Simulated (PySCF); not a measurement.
Acid–base and redox partners of C=[SiH2]. All species are isolated molecules in the gas phase. Strings in code marks are SMILES.

Computed with PBE0-D4/def2-TZVPD run with PySCF. 

```tsv
species	HOMO (eV)
neutral parent (`C=[SiH2]`)	-6.63
proton removed from C1 (`[CH-]=[SiH2]` (not the most acidic site))	___
proton removed from Si2 (`[SiH-]=C`)	-0.30
```

### Question
What belongs in the gaps?

### Answer

- proton removed from C1 (`[CH-]=[SiH2]` (not the most acidic site)), HOMO (eV): -0.11
